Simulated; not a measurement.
## Decaying states in the gap of KLi2AlBr6

A new crystal, KLi2AlBr6: structure, gap and complex bands. It is built by putting Br for F, Li for Cs in the Cs2KAlF6 structure of space group Fm-3m, with the volume rescaled by atomic radii. The parent structure comes from the Materials Project.

Calculated with an electronic-structure code; r2SCAN DFT, plane waves, PAW files, in the first sound run; inputs show where later runs differ.

This is a report of a sequence of runs, with most program output left out.

The structure was built from a prototype and need not be the compound's stable phase.

## 1. The starting structure

The structure is cubic, space group Fm-3m (No. 225). Conventional cell: a = 9.187 Å, b = 9.187 Å, c = 9.187 Å, α = 90.00°, β = 90.00°, γ = 90.00°. K has 6 Br at 2.71 Å nearest. Li has 12 Br at 3.27 Å nearest. Al has 6 Br at 1.88 Å nearest. Nearest to Br lie 1 Al at 1.88 Å and 4 Br at 2.66 Å and 1 K at 2.71 Å. It derives from Cs2KAlF6. Br for F, Li for Cs in the Cs2KAlF6 structure of space group Fm-3m. Farther neighbours and most contacts between anions are not listed.

## 2. Relaxing the new crystal

The substituted atoms don't fit the parent's cell, so cell and atoms relax together. A small smearing keeps the run stable in case the gap closes on the way.

Contents of input.yaml:

```yaml
crystal:
  lattice:
    - [0.0, 4.5932986772, 4.5932986772]
    - [4.5932986772, 0.0, 4.5932986772]
    - [4.5932986772, 4.5932986772, 0.0]
  atoms:
    - { symbol: K, position: [0.5, 0.5, 0.5] }
    - { symbol: Li, position: [0.25, 0.25, 0.25] }
    - { symbol: Li, position: [0.75, 0.75, 0.75] }
    - { symbol: Al, position: [0.0, 0.0, 0.0] }
    - { symbol: Br, position: [0.20502619, 0.20502619, 0.79497381] }
    - { symbol: Br, position: [0.20502619, 0.79497381, 0.79497381] }
    - { symbol: Br, position: [0.79497381, 0.79497381, 0.20502619] }
    - { symbol: Br, position: [0.20502619, 0.79497381, 0.20502619] }
    - { symbol: Br, position: [0.79497381, 0.20502619, 0.79497381] }
    - { symbol: Br, position: [0.79497381, 0.20502619, 0.20502619] }
kpoints:
  mp_grid: { grid: [4, 4, 4] }
scf:
  occupations: { method: gaussian, width: 0.03 }
hamiltonian:
  xc: r2scan
output:
  forces: true
  stress: true
relax:
  f_tol: 0.02
  max_steps: 60
  cell: {}
```

Launch:

```console
dft run input.yaml --threads 2 --pin off --max-ram 4096MiB --backend cpu --events-out ev --progress --plain --runs-dir out
```

The job ended after 65 s (2 threads of Arm Neoverse V1, shared host; peak memory 1.6 GiB; 2.1 min of CPU time).

Relaxation path:

```
step  energy less that of the first step (eV)  largest force component (eV/Å)  pressure (GPa)  volume (Å³)
   1                                   0.0000                         18.3235           67.57       193.82
   2                                 -17.6941                          3.8913           29.03       213.59
   3                                 -22.0029                          2.0270           14.54       245.53
   4                                 -24.2213                          0.5818            5.75       280.33
   5                                 -24.8898                          0.0765            1.67       311.36
   6                                 -24.9077                          0.5062            0.14       343.87
   7                                 -24.9888                          0.1007            0.10       334.19
   8                                 -24.9915                          0.0032           -0.01       333.73
  9*                                 -25.0161                          0.0051            0.06       333.73
  10                                 -25.0163                          0.0000            0.01       334.79
 11*                                 -25.0164                          0.0000            0.01       334.79
```

Relaxation steps marked * repeat the geometry before them on a plane-wave basis chosen anew for their cell, so energy and pressure can jump there.

Forces are held to the 48 operations that the run works with; a distortion that breaks them can't arise in this run.

```csv
cell as run,before,after,change
a (Å),6.496,7.794,+20.0 %
b (Å),6.496,7.794,+20.0 %
c (Å),6.496,7.794,+20.0 %
volume (Å³/atom),19.38,33.48,+72.7 %
```

The atoms that moved most (Å, as changes of fractional coordinates times the final cell):

| atom | dx | dy | dz | length |
| --- | --- | --- | --- | --- |
| Br7 | 0.000 | 0.000 | -0.230 | 0.230 |
| Br10 | 0.230 | 0.000 | 0.000 | 0.230 |
| Br5 | 0.000 | 0.000 | 0.230 | 0.230 |
| Br8 | 0.000 | 0.230 | 0.000 | 0.230 |
| Br9 | 0.000 | -0.230 | 0.000 | 0.230 |
| Br6 | -0.230 | 0.000 | 0.000 | 0.230 |

Numbers from this step:

```
free energy  : -19263.1673 eV
Fermi energy : 2.435 eV
pressure     : 0.01122 GPa
```

The largest force component on a free atom ends at 1.6e-5 eV/Å.

## 3. The bulk crystal and its band edges

The energy window and the wavevectors of the next steps follow from the band edges, so these are searched first, off the mesh as well.

Contents of input.yaml:

```yaml
crystal:
  lattice:
    - [0.0, 5.5111954388, 5.5111954388]
    - [5.5111954388, 0.0, 5.5111954388]
    - [5.5111954388, 5.5111954388, 0.0]
  atoms:
    - { symbol: K, position: [0.5, 0.5, 0.5] }
    - { symbol: Li, position: [0.25, 0.25, 0.25] }
    - { symbol: Li, position: [0.75, 0.75, 0.75] }
    - { symbol: Al, position: [0.0, 0.0, 0.0] }
    - { symbol: Br, position: [0.2258526529, 0.2258526529, 0.7741473471] }
    - { symbol: Br, position: [0.2258526529, 0.7741473471, 0.7741473471] }
    - { symbol: Br, position: [0.7741473471, 0.7741473471, 0.2258526529] }
    - { symbol: Br, position: [0.2258526529, 0.7741473471, 0.2258526529] }
    - { symbol: Br, position: [0.7741473471, 0.2258526529, 0.7741473471] }
    - { symbol: Br, position: [0.7741473471, 0.2258526529, 0.2258526529] }
kpoints:
  mp_grid: { grid: [4, 4, 4] }
  band_path: { path: [VBM, CBM], npoints: 30 }
scf:
  occupations: { method: fixed }
hamiltonian:
  xc: r2scan
output:
  eigenvalues: true
  write_potential: true
  write_density: true
  volumetric_format: npy
  elf: true
```

Wall time 31 s (2 threads); peak memory 1.3 GiB.

Numbers from this step:

```
Fermi energy        : 0.6436 eV
gap on the k-mesh   : 3.582 eV
gap on path         : 3.582 eV, by band count; negative where bands overlap
direct gap on path  : 3.582 eV
edge places on path : 0, 0 1/A along the path
```

Levels at VBM (eV): -5.15, -3.04, -3.04, -3.04, -2.33, -2.33, -2.33, -1.25, -1.25, -0.79, -0.79, -0.79, -0.59, -0.59, -0.59, 0.00, 0.00, 0.00, 3.58, 4.24, 4.37, 6.70, 6.70, 6.70, 6.90, 6.90, 6.90, 7.62.

ELF in the ac plane of the cell as run, not the conventional one, at fractional y = 0.226, with atoms of Li and Br within 0.2 Å of it. It is the smooth field of the valence electrons, not physical close to the nuclei.

Ten even steps from '_' (0.02 × 1e-1) to '@' (9.91 × 1e-1), each cell a mean:
```
..==**######++::____..==**####**++::........
--**%%%%%%%%##++..____==##%%%%%%%%##==::....
==##%%####%%%%##==____--##%%@@%%##%%##++::..
--##%%++..==%%%%##::__..++%%%%**::--####==..
..++%%++____--%%%%++..__--##%%**____--%%##::
__--##%%--__::##%%**::____++%%%%==__::##%%++
....==%%%%****%%%%##--____..++%%%%****%%%%**
--__..**%%%%%%%%%%##--______::++%%%%%%@@%%##
==____::**%%%%%%%%**::________..++##%%%%%%##
==..____--**####**==..____________--++####**
--..______::====--..________________..--====
..__________....________..::----::..______..
______________________..==**####**++::______
________::..__________--**%%%%%%%%%%##==..__
______::@@@@++______..==##%%%%%%##%%%%##++::
::____::@@@@@@++____..==##%%%%**::--%%%%##++
--..____**@@@@@@..____::**%%%%**____==%%%%##
==..____..**@@@@::______--**%%%%--__..##%%##
==..________::::__________::**%%%%++++##%%##
::__________________________..==##%%%%%%%%**
..____......__________....____..--++####**==
__..::====--::______..--====--..__..--==--..
```
Columns run along a (7.8 Å), rows up along c (7.8 Å). Atoms in or near the plane, at fractional coordinates: Li at (0.25, 0.25), Br at (0.23, 0.77), Br at (0.77, 0.77), Br at (0.77, 0.23).

Electrostatic potential energy in the ac plane of the cell as run, not the conventional one, at fractional y = 0.226, with atoms of Li and Br within 0.2 Å of it. With pseudopotentials it is smooth inside the atoms' cores, unlike the true potential.

Ten even steps from '_' (-71 eV) to '@' (7 eV), each cell a mean:
```
@@@@@@@@@@@@@@@@@@@@@@@@@@@@@@@@@@@@@@@@@@@@
@@@@%%%%%%@@@@@@@@@@@@@@@@@@@@%%%%@@@@@@@@@@
@@@@##====**%%@@@@@@@@@@@@@@##==--++%%@@@@@@
@@@@**..__..++%%@@@@@@@@@@@@##::____==%%@@@@
@@@@##::____..**@@@@@@@@@@@@%%::______++@@@@
@@@@@@**..____==%%@@@@@@@@@@@@**..____--%%@@
@@@@@@%%++::::==%%@@@@@@@@@@@@%%**::::==%%@@
@@@@@@@@@@######@@@@@@@@@@@@@@@@@@%%####@@@@
@@@@@@@@@@@@@@@@@@@@@@@@@@@@@@@@@@@@@@@@@@@@
@@@@@@@@@@@@@@@@@@@@@@@@@@@@@@@@@@@@@@@@@@@@
@@@@@@@@@@@@@@@@@@@@@@@@@@@@@@@@@@@@@@@@@@@@
@@@@@@@@@@@@@@@@@@@@@@@@@@@@@@@@@@@@@@@@@@@@
@@@@@@@@@@@@@@@@@@@@@@@@@@@@@@@@@@@@@@@@@@@@
@@@@@@%%%%%%@@@@@@@@@@@@@@@@@@%%%%@@@@@@@@@@
@@@@@@%%****##%%@@@@@@@@@@@@##====**%%@@@@@@
@@@@@@%%**==++##@@@@@@@@@@@@##::__..++%%@@@@
@@@@@@%%##++==**%%@@@@@@@@@@##::____..**@@@@
@@@@@@@@%%##****%%@@@@@@@@@@@@++..____==%%@@
@@@@@@@@@@%%%%%%%%@@@@@@@@@@@@%%**::..==%%@@
@@@@@@@@@@@@@@@@@@@@@@@@@@@@@@@@@@##**##%%@@
@@@@@@@@@@@@@@@@@@@@@@@@@@@@@@@@@@@@@@@@@@@@
@@@@@@@@@@@@@@@@@@@@@@@@@@@@@@@@@@@@@@@@@@@@
```
Columns run along a (7.8 Å; values clipped at the 3rd and 97th percentile), rows up along c (7.8 Å). Atoms in or near the plane, at fractional coordinates: Li at (0.25, 0.25), Br at (0.23, 0.77), Br at (0.77, 0.77), Br at (0.77, 0.23).

Valence density in the ac plane of the cell as run, not the conventional one, at fractional y = 0.226, with atoms of Li and Br within 0.2 Å of it. It is the smooth field of the valence electrons, not physical close to the nuclei.

Values in e/Å³, 12 rows by 16 columns, each cell a mean:
```
0.2 0.3 0.4 0.3 0.1 0.0 0.0 0.0 0.0 0.2 0.3 0.4 0.3 0.2 0.1 0.1
0.2 0.6 1.0 1.0 0.8 0.3 0.1 0.0 0.1 0.2 0.8 1.1 0.9 0.7 0.2 0.1
0.1 0.5 1.0 0.5 0.8 0.8 0.2 0.0 0.0 0.1 0.6 1.0 0.4 0.9 0.7 0.2
0.1 0.1 0.5 0.9 1.0 1.0 0.4 0.1 0.0 0.0 0.2 0.6 0.9 1.1 0.9 0.3
0.1 0.0 0.1 0.2 0.4 0.4 0.2 0.1 0.0 0.0 0.0 0.1 0.3 0.5 0.4 0.2
0.0 0.0 0.0 0.0 0.1 0.1 0.1 0.0 0.0 0.0 0.0 0.0 0.0 0.1 0.1 0.1
0.0 0.0 0.0 0.0 0.0 0.0 0.0 0.0 0.0 0.1 0.1 0.1 0.1 0.0 0.0 0.0
0.0 0.0 0.0 0.2 0.1 0.0 0.0 0.0 0.1 0.2 0.5 0.7 0.6 0.2 0.1 0.0
0.0 0.0 0.1 2.3 4.0 0.4 0.0 0.0 0.0 0.2 0.8 1.0 0.8 0.9 0.4 0.1
0.0 0.0 0.0 0.3 1.9 0.7 0.0 0.0 0.0 0.1 0.4 0.9 0.6 0.9 0.8 0.2
0.1 0.0 0.0 0.0 0.0 0.0 0.0 0.0 0.0 0.0 0.1 0.3 0.7 0.9 0.7 0.3
0.1 0.1 0.1 0.0 0.0 0.0 0.0 0.0 0.0 0.0 0.1 0.1 0.2 0.3 0.3 0.2
```
Columns run along a (7.8 Å), rows up along c (7.8 Å). Atoms in or near the plane, at fractional coordinates: Li at (0.25, 0.25), Br at (0.23, 0.77), Br at (0.77, 0.77), Br at (0.77, 0.23).

The searched edges give 3.58 eV, as on the mesh.

## 4. Complex bands

This step: r2SCAN DFT, plane waves, PAW files; complex bands by layer matching along the plane's normal.

The same crystal is laid in a cell whose first two vectors span the (111) plane (indices of the standard conventional cell, whose axes can be ordered otherwise than in the bulk input). At fixed energy and wavevector in the plane the solver finds all kz, real and complex. A few wavevectors are listed, (0, 0) and (0.5, 0) in units of the plane's reciprocal vectors; the slowest state needn't be among them.

Contents of input.yaml:

```yaml
crystal:
  lattice:
    - [7.794007334, 0.0, 0.0]
    - [3.897003667, 6.749808349, 0.0]
    - [3.897003667, 2.249936116, 6.36378034]
  atoms:
    - { symbol: K, position: [0.5, 0.5, 0.5] }
    - { symbol: Li, position: [0.75, 0.75, 0.75] }
    - { symbol: Li, position: [0.25, 0.25, 0.25] }
    - { symbol: Al, position: [0.0, 0.0, 0.0] }
    - { symbol: Br, position: [0.7741473471, 0.2258526529, 0.2258526529] }
    - { symbol: Br, position: [0.2258526529, 0.2258526529, 0.7741473471] }
    - { symbol: Br, position: [0.2258526529, 0.7741473471, 0.7741473471] }
    - { symbol: Br, position: [0.2258526529, 0.7741473471, 0.2258526529] }
    - { symbol: Br, position: [0.7741473471, 0.2258526529, 0.7741473471] }
    - { symbol: Br, position: [0.7741473471, 0.7741473471, 0.2258526529] }
kpoints:
  mp_grid: { grid: [4, 4, 4] }
scf:
  occupations: { method: fixed }
hamiltonian:
  xc: r2scan
output:
  eigenvalues: true
  transmission:
    leads: [[0, 0]]
    kpoints: [[0.0, 0.0], [0.5, 0.0]]
    e_range: [-1.0, 4.58]
    de: 0.11
```

It took 7.4 min on 2 threads; peak memory 3 GiB; 13 min of CPU time.

Numbers from this step:

```yaml
level_to_which_the_leads_are_filled: 1.791 eV from the Fermi level
decay_constant_at_the_filling_level_zone_centre: 0.3150 Å⁻¹
decay_constant_at_the_filling_level_slowest_listed_point: 0.315 Å⁻¹
```

K parallel (0, 0); values up to 1.5 1/Å, a degenerate pair printed once or twice; energies at which all values exceed this have no row. The Im kz of the slowest decaying states by energy, zero at the highest filled level on the SCF mesh:

| energy (eV) | decay 1 (Å⁻¹) | decay 2 (Å⁻¹) | decay 3 (Å⁻¹) | decay 4 (Å⁻¹) |
| --- | --- | --- | --- | --- |
| -1.0000 | 0.342 | 0.382 | 0.395 | 0.653 |
| -0.7800 | 0.0669 | 0.303 | 0.321 | 0.659 |
| -0.4500 | 0.132 | 0.191 | 0.236 | 0.298 |
| -0.2300 | 0.0947 | 0.199 | 0.311 | 0.516 |
| -0.0100 | 0.239 | 0.359 | 0.605 | 0.659 |
| 0.2100 | 0.245 | 0.266 | 0.325 | 0.394 |
| 0.5400 | 0.294 | 0.352 | 0.433 | 0.471 |
| 0.7600 | 0.306 | 0.394 | 0.452 | 0.530 |
| 0.9800 | 0.313 | 0.426 | 0.467 | 0.574 |
| 1.2000 | 0.318 | 0.451 | 0.478 | 0.605 |
| 1.5300 | 0.318 | 0.481 | 0.488 | 0.581 |
| 1.7500 | 0.315 | 0.495 | 0.563 | 0.646 |
| 1.9700 | 0.309 | 0.502 | 0.542 | 0.623 |
| 2.3000 | 0.293 | 0.507 | 0.509 | 0.585 |
| 2.5200 | 0.278 | 0.481 | 0.512 | 0.558 |
| 2.7400 | 0.258 | 0.452 | 0.513 | 0.528 |
| 2.9600 | 0.231 | 0.419 | 0.495 | 0.513 |
| 3.2900 | 0.169 | 0.363 | 0.440 | 0.510 |
| 3.5100 | 0.0872 | 0.319 | 0.397 | 0.506 |
| 3.7300 | 0.267 | 0.347 | 0.502 | 0.738 |
| 3.9500 | 0.202 | 0.285 | 0.495 | 0.738 |
| 4.2800 | 0.136 | 0.483 | 0.736 | 0.785 |
| 4.5000 | 0.473 | 0.734 | 0.745 | 0.783 |

K parallel (0.5, 0); values up to 1.5 1/Å, a degenerate pair printed once or twice; energies at which all values exceed this have no row. The Im kz of the slowest decaying states by energy, zero at the highest filled level on the SCF mesh:

```
energy (eV)  decay 1 (Å⁻¹)  decay 2 (Å⁻¹)  decay 3 (Å⁻¹)  decay 4 (Å⁻¹)
      -1.00         0.0787          0.233          0.317          0.325
      -0.78          0.125          0.196          0.316          0.360
      -0.45          0.163          0.193          0.195          0.292
      -0.12          0.176          0.187          0.275          0.296
      -0.01          0.235          0.248          0.299          0.319
       0.10          0.207          0.268          0.296          0.319
       0.32          0.315          0.328          0.352          0.365
       0.65          0.359          0.388          0.403          0.420
       0.98          0.387          0.413          0.427          0.475
       1.20          0.401          0.425          0.439          0.501
       1.42          0.411          0.434          0.448          0.521
       1.75          0.422          0.442          0.457          0.544
       2.08          0.428          0.444          0.462          0.558
       2.30          0.430          0.442          0.463          0.564
       2.52          0.431          0.437          0.462          0.568
       2.85          0.428          0.458          0.572          0.579
       3.18          0.418          0.449          0.572          0.575
       3.40          0.408          0.441          0.569          0.576
       3.62          0.396          0.431          0.567          0.575
       3.95          0.371          0.408          0.561          0.570
       4.28          0.329          0.366          0.524          0.554
       4.50          0.275          0.315          0.474          0.488
```

At the listed wavevectors the last open channel is at -0.01 eV and the next at +3.62 eV on the grid. At +1.75 eV, the grid energy nearest the filling level (the middle of the gap on the SCF mesh), the slowest state at the listed wavevectors decays with κ = 0.315 Å⁻¹, its amplitude falling by e over 3.2 Å. Through 1 nm of this crystal that state's transmission falls by exp(−2 × 0.315 Å⁻¹ × 10 Å) = 0.0018.

## 5. Decay over the two-dimensional zone

The listed points could miss the slowest state, so one energy near mid-gap is solved on a mesh of 6×6.

Changes to input.yaml since step 4:

```diff
@@ -24,6 +24,2 @@
   eigenvalues: true
-  transmission:
-    leads: [[0, 0]]
-    kpoints: [[0.0, 0.0], [0.5, 0.0]]
-    e_range: [-1.0, 4.58]
-    de: 0.11
+  transmission: { leads: [[0, 0]], kmesh: [6, 6], e_range: [1.79, 1.8], de: 0.05 }
```

Wall time 3.4 min (2 threads); peak memory 2.1 GiB.

Numbers from this step:

```yaml
least_decay_constant_on_the_mesh: 0.3141 Å⁻¹
```

Slowest decay constant (1/Å; 0 where a channel is open) over k1 and k2. At 1.7900 eV from the Fermi level.

Ten even steps from '_' (0.314) to '@' (0.469):
```
@@@@@@++%%++
@@@@%%----%%
**++--__--++
@@%%----%%@@
@@++%%++@@@@
**@@@@**@@@@
```
Columns: k1 (b1) from -0.5 to 0.333; rows upwards: k2 (b2) from -0.5 to 0.333.

The least value on the mesh is 0.314 Å⁻¹ at +1.79 eV. At that energy the listed points give about 0.314 Å⁻¹ by interpolation, so the mesh holds no clearly slower state.

## 6. Band edges at another level, cutoff 420 eV

This step: LDA DFT, plane waves, PAW files.

The edges again with LDA, at the same atoms. Against that run the cutoff is 420 eV against 500.

Contents of input.yaml:

```yaml
crystal:
  lattice:
    - [0.0, 5.5111954388, 5.5111954388]
    - [5.5111954388, 0.0, 5.5111954388]
    - [5.5111954388, 5.5111954388, 0.0]
  atoms:
    - { symbol: K, position: [0.5, 0.5, 0.5] }
    - { symbol: Li, position: [0.25, 0.25, 0.25] }
    - { symbol: Li, position: [0.75, 0.75, 0.75] }
    - { symbol: Al, position: [0.0, 0.0, 0.0] }
    - { symbol: Br, position: [0.2258526529, 0.2258526529, 0.7741473471] }
    - { symbol: Br, position: [0.2258526529, 0.7741473471, 0.7741473471] }
    - { symbol: Br, position: [0.7741473471, 0.7741473471, 0.2258526529] }
    - { symbol: Br, position: [0.2258526529, 0.7741473471, 0.2258526529] }
    - { symbol: Br, position: [0.7741473471, 0.2258526529, 0.7741473471] }
    - { symbol: Br, position: [0.7741473471, 0.2258526529, 0.2258526529] }
kpoints:
  mp_grid: { grid: [4, 4, 4] }
  band_path: { path: [VBM, CBM], npoints: 30 }
scf:
  occupations: { method: fixed }
hamiltonian:
  xc: lda
output:
  eigenvalues: true
```

The job ended after 19 s (2 threads; peak memory 0.55 GiB; 37 s of CPU time).

Numbers from this step:

```
free energy        : -18586.3900 eV
Fermi energy       : 0.7563 eV
gap on the k-mesh  : 2.651 eV
gap on path        : 2.651 eV, by band count; negative where bands overlap
direct gap on path : 2.651 eV
```

Levels at VBM (eV): -5.21, -3.04, -3.04, -3.04, -2.36, -2.36, -2.36, -1.26, -1.26, -0.79, -0.79, -0.79, -0.60, -0.60, -0.60, 0.00, 0.00, 0.00, 2.65, 3.38, 3.54, 5.81, 5.81, 5.81, 5.94, 5.94, 5.94, 6.78.

The searched edges give 2.65 eV, as on the mesh.

Between step 3 and this run (LDA and cutoff 420 eV) the value for the gap on the k-mesh moves from 3.58 eV to 2.65 eV.

(Continued in part 2 of 2.)

[Logs are printed without paths, hosts, clocks, repeated set-up lines and the standing remarks that a program may print on its own settings, such as how far it seeks lower states.]

[Hosts, paths, dates, database ids (printed as entryN), source tags and the programs' standing remarks are cut or masked in the printed files.]

[New means built here by substitution; the compound itself may be known and measured.]
